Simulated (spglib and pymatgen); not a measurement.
**Sn4P3: one structure**

An unreduced description of a crystal follows.

```yaml
crystal:
  lattice:
    - [-3.28831, -1.82940, 1.30775]
    - [-11.14171, 0.58292, -21.13245]
    - [-7.38201, -2.60208, -10.06663]
  atoms:
    - { symbol: P, position: [0.74673, 0.36233, 0.65652] }
    - { symbol: P, position: [0.74673, 0.22085, 0.22727] }
    - { symbol: P, position: [0.74673, 0.50382, 0.08578] }
    - { symbol: Sn, position: [0.74673, 0.94206, 0.36666] }
    - { symbol: Sn, position: [0.74673, 0.78261, 0.94639] }
    - { symbol: Sn, position: [0.74673, 0.09555, 0.78992] }
    - { symbol: Sn, position: [0.74673, 0.62912, 0.52313] }
```

**Question.** What is the symmetry of this crystal? Give space group, standard cell and sites.

**Answer.** Trigonal, point group -3m, Pearson symbol hR7; the primitive cell holds 7 atoms. Sites, in one of the equivalent choices of origin:

Space group R-3m, hexagonal axes (No. 166); a = 3.984 Å, b = 3.984 Å, c = 35.679 Å, α = 90.00°, β = 90.00°, γ = 120.00°

| atom | site | symmetry | x | y | z |
|---|---|---|---|---|---|
| Sn | 6c | 3m | 0.0000 | 0.0000 | 0.2899 |
| Sn | 6c | 3m | 0.0000 | 0.0000 | 0.1334 |
| P | 3a | -3m | 0.0000 | 0.0000 | 0.0000 |
| P | 6c | 3m | 0.0000 | 0.0000 | 0.4293 |

Coordinates from mp-27410 of the Materials Project (computed, not measured). (spglib and pymatgen; tolerance 0.01 Å.)
